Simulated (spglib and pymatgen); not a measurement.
The cell below is in an arbitrary setting: basis, origin, orientation and order of atoms are not standard.

```cif
data_Cr4Mg2O8
_chemical_formula_sum 'Cr4 Mg2 O8'
_space_group_name_H-M_alt 'P 1'
_space_group_IT_number 1
_cell_length_a 5.91153
_cell_length_b 8.36015
_cell_length_c 5.91153
_cell_angle_alpha 135.000
_cell_angle_beta 120.000
_cell_angle_gamma 90.000
loop_
_space_group_symop_operation_xyz
  'x, y, z'
loop_
_atom_site_label
_atom_site_type_symbol
_atom_site_fract_x
_atom_site_fract_y
_atom_site_fract_z
_atom_site_occupancy
Cr1 Cr 0.18858 0.49717 0.78773 1
Cr2 Cr 0.68858 0.49717 0.78773 1
Cr3 Cr 0.18858 0.99717 0.28773 1
Cr4 Cr 0.68858 0.49717 0.28773 1
Mg1 Mg 0.43858 0.87217 0.78773 1
Mg2 Mg 0.93858 0.12217 0.78773 1
O1 O 0.66572 0.71288 0.24201 1
O2 O 0.66572 0.25860 0.78773 1
O3 O 0.21144 0.25860 0.33345 1
O4 O 0.71144 0.28146 0.33345 1
O5 O 0.16572 0.73574 0.78773 1
O6 O 0.21144 0.25860 0.78773 1
O7 O 0.16572 0.73574 0.24201 1
O8 O 0.71144 0.73574 0.78773 1
```

Question: Determine the space group and list the independent atoms.

Answer: Cubic, point group m-3m, Pearson symbol cF56, spinel structure; the primitive cell holds 14 atoms. Sites, in one of the equivalent choices of origin:

Space group Fd-3m, origin choice 1 (No. 227); a = 8.3602 Å, b = 8.3602 Å, c = 8.3602 Å, α = 90.00°, β = 90.00°, γ = 90.00°

```json
[
 {"atom": "Mg", "site": "8b", "symmetry": "-43m", "x": "0.5000", "y": "0.5000", "z": "0.5000"},
 {"atom": "Cr", "site": "16c", "symmetry": ".-3m", "x": "0.1250", "y": "0.1250", "z": "0.1250"},
 {"atom": "O", "site": "32e", "symmetry": ".3m", "x": "0.3636", "y": "0.3636", "z": "0.3636"}
]
```

Coordinates from mp-19202 of the Materials Project (computed, not measured). Analysis: spglib and pymatgen, 0.01 Å.
